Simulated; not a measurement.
Breaking a bond: NH (cation, charge +1), lowest doublet found (which spin is the ground state isn't settled by this scan).

- CASSCF(5,5)/aug-cc-pVTZ
- UCCSD(T) = CCSD(T) on UHF/aug-cc-pVTZ, frozen core
- UKS-PBE0 = unrestricted PBE0/aug-cc-pVTZ run with an electronic-structure code

Total energies in hartree (comparable only within one method and basis):

```json
[
 {"R / Å": "0.74", "CASSCF(5,5)": "-54.41087", "UCCSD(T)": "-54.50790", "UKS-PBE0": "-54.53342"},
 {"R / Å": "0.79", "CASSCF(5,5)": "-54.46406", "UCCSD(T)": "-54.56095", "UKS-PBE0": "-54.58667"},
 {"R / Å": "0.85", "CASSCF(5,5)": "-54.50663", "UCCSD(T)": "-54.60332", "UKS-PBE0": "-54.62939"},
 {"R / Å": "0.89", "CASSCF(5,5)": "-54.52549", "UCCSD(T)": "-54.62205", "UKS-PBE0": "-54.64842"},
 {"R / Å": "0.93", "CASSCF(5,5)": "-54.53863", "UCCSD(T)": "-54.63507", "UKS-PBE0": "-54.66175"},
 {"R / Å": "0.97", "CASSCF(5,5)": "-54.54728", "UCCSD(T)": "-54.64359", "UKS-PBE0": "-54.67060"},
 {"R / Å": "1.00", "CASSCF(5,5)": "-54.55140", "UCCSD(T)": "-54.64763", "UKS-PBE0": "-54.67490"},
 {"R / Å": "1.02", "CASSCF(5,5)": "-54.55322", "UCCSD(T)": "-54.64939", "UKS-PBE0": "-54.67684"},
 {"R / Å": "1.06", "CASSCF(5,5)": "-54.55498", "UCCSD(T)": "-54.65105", "UKS-PBE0": "-54.67886"},
 {"R / Å": "1.10", "CASSCF(5,5)": "-54.55472", "UCCSD(T)": "-54.65069", "UKS-PBE0": "-54.67887"},
 {"R / Å": "1.15", "CASSCF(5,5)": "-54.55224", "UCCSD(T)": "-54.64809", "UKS-PBE0": "-54.67676"},
 {"R / Å": "1.20", "CASSCF(5,5)": "-54.54800", "UCCSD(T)": "-54.64373", "UKS-PBE0": "-54.67290"},
 {"R / Å": "1.28", "CASSCF(5,5)": "-54.53882", "UCCSD(T)": "-54.63437", "UKS-PBE0": "-54.66438"},
 {"R / Å": "1.37", "CASSCF(5,5)": "-54.52657", "UCCSD(T)": "-54.62197", "UKS-PBE0": "-54.65293"},
 {"R / Å": "1.49", "CASSCF(5,5)": "-54.50925", "UCCSD(T)": "-54.60455", "UKS-PBE0": "-54.63678"},
 {"R / Å": "1.62", "CASSCF(5,5)": "-54.49105", "UCCSD(T)": "-54.58635", "UKS-PBE0": "-54.62002"},
 {"R / Å": "1.82", "CASSCF(5,5)": "-54.46646", "UCCSD(T)": "-54.56025", "UKS-PBE0": "-54.59890"},
 {"R / Å": "2.03", "CASSCF(5,5)": "-54.44619", "UCCSD(T)": "—", "UKS-PBE0": "-54.58593"},
 {"R / Å": "2.26", "CASSCF(5,5)": "—", "UCCSD(T)": "—", "UKS-PBE0": "-54.57684"},
 {"R / Å": "2.55", "CASSCF(5,5)": "—", "UCCSD(T)": "—", "UKS-PBE0": "-54.56850"},
 {"R / Å": "2.94", "CASSCF(5,5)": "—", "UCCSD(T)": "—", "UKS-PBE0": "-54.56190"},
 {"R / Å": "3.46", "CASSCF(5,5)": "—", "UCCSD(T)": "—", "UKS-PBE0": "-54.55870"}
]
```

A dash means that the run gave no value there, or that the column was ended at a point which the program doubted or which failed a test of continuity chosen for this set; such a test can also cut sound points.

The unrestricted determinant behind UCCSD(T), UKS-PBE0 is spin-contaminated at 0.74 to 3.46 Å (<S²> up to 1.8, against 0.75 for a pure doublet).
